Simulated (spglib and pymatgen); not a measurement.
# Ce(FeSi)₂ structure problem

The cell below is in an arbitrary setting: basis, origin, orientation and order of atoms are not standard.

```
Ce(FeSi)2
1.0
   -4.00041     4.00041     0.00000
   -4.00041     0.00000     0.00000
    0.00000     0.00000     9.41299
Ce Fe Si
2 4 4
Direct
  0.79079   0.02911   0.79967
  0.29079   0.02911   0.29967
  0.79079   0.52911   0.54967
  0.79079   0.52911   0.04967
  0.29079   0.52911   0.04967
  0.29079   0.52911   0.54967
  0.29079   0.02911   0.93783
  0.79079   0.02911   0.16151
  0.29079   0.02911   0.66151
  0.79079   0.02911   0.43783
```

Task: Determine the space group and list the independent atoms.

Result: Tetragonal, point group 4/mmm, Pearson symbol tI10; the primitive cell holds 5 atoms. Sites, in one of the equivalent choices of origin:

Space group I4/mmm (No. 139); a = b = 4.000 Å, c = 9.413 Å, α = β = γ = 90.00°

```
atom  site  symmetry       x       y       z
----  ----  --------  ------  ------  ------
Ce      2a     4/mmm  0.0000  0.0000  0.0000
Fe      4d      -4m2  0.0000  0.5000  0.2500
Si      4e       4mm  0.0000  0.0000  0.3618
```

Coordinates from mp-3035 of the Materials Project (computed, not measured). (spglib and pymatgen; tolerance 0.01 Å.)
